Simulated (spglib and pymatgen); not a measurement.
Space group Imma (No. 74); a = 6.6537 Å, b = 7.5886 Å, c = 10.7273 Å, α = β = γ = 90.00°

```csv
atom,site,symmetry,x,y,z
Cs,4e,mm2,0.0000,0.2500,0.3809
Ni,4a,2/m..,0.0000,0.0000,0.0000
Pd,4d,.2/m.,0.2500,0.2500,0.7500
F,16j,1,0.2265,0.5621,0.1200
F,4e,mm2,0.0000,0.2500,0.0701
```

Question: Which lines does a powder of this crystal give with Ag Kα radiation (λ = 0.560885 Å)?

Answer: Simulated powder pattern, Ag Kα, λ = 0.560885 Å (kinematic, ideal powder, no thermal factors, no anomalous dispersion; the 30 strongest lines at most, above 1 %, up to 2θ = 30°):

```tsv
2θ (°)	d (Å)	I/Imax (%)	hkl
8.48	3.794	17	(020)
8.79	3.658	46	(112)
9.95	3.235	53	(013)
10.21	3.150	75	(121)+(103)
10.39	3.098	27	(022)
10.98	2.931	100	(211)
11.39	2.827	33	(202)
14.90	2.164	9.4	(132)
15.61	2.065	39	(033)+(015)
15.79	2.042	8.5	(105)
16.29	1.979	25	(231)+(312)
17.00	1.897	16	(040)
17.11	1.885	18	(321)+(303)
17.64	1.829	68	(224)
19.18	1.684	8.2	(116)
19.41	1.663	15	(400)
19.74	1.636	8.2	(035)
19.87	1.625	8.5	(143)
19.97	1.617	8.0	(026)
20.29	1.592	7.4	(332)
20.51	1.575	13	(242)
21.86	1.479	13	(413)
22.68	1.426	8.2	(152)+(136)
23.04	1.404	7.6	(244)
23.28	1.390	11	(145)+(127)
23.63	1.370	13	(251)
23.64	1.369	16	(217)+(316)
25.01	1.295	18	(433)+(415)
25.91	1.251	8.4	(440)
26.59	1.220	10	(237)+(336)
```

The structure is the DFT-relaxed one (GGA, GGA+U or r2SCAN) of Materials Project entry mp-560600. By spglib and pymatgen, symprec 0.01 Å.
